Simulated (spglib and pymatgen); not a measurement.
```yaml
crystal:
  lattice:
    - [4.90951, 0.00000, 0.00000]
    - [-2.45475, 4.25176, 0.00000]
    - [0.00000, 0.00000, 4.53804]
  atoms:
    - { symbol: Li, position: [0.66667, 0.33333, 0.50000] }
    - { symbol: Li, position: [0.33333, 0.66667, 0.50000] }
    - { symbol: Sn, position: [0.00000, 0.00000, 0.00000] }
    - { symbol: F, position: [0.32909, 0.32909, 0.25503] }
    - { symbol: F, position: [0.67091, 0.67091, 0.74497] }
    - { symbol: F, position: [0.67091, 0.00000, 0.25503] }
    - { symbol: F, position: [0.32909, 0.00000, 0.74497] }
    - { symbol: F, position: [0.00000, 0.67091, 0.25503] }
    - { symbol: F, position: [0.00000, 0.32909, 0.74497] }
```

### Question
Give the reciprocal lattice vectors (with 2π) and the volume of the Brillouin zone.

### Answer
rows in 1/Å:
```
1.2798  0.7389  0.0000
0.0000  1.4778  0.0000
0.0000  0.0000  1.3846
```

Zone volume 2.619 Å⁻³.

### Question
Reduce the Γ-centred 10×10×10 Monkhorst–Pack mesh by symmetry and time reversal: how many points are left?

### Answer
116 of 1000.

The structure is the DFT-relaxed one (GGA, GGA+U or r2SCAN) of Materials Project entry mp-1205739. Analysis: spglib and pymatgen, 0.01 Å.
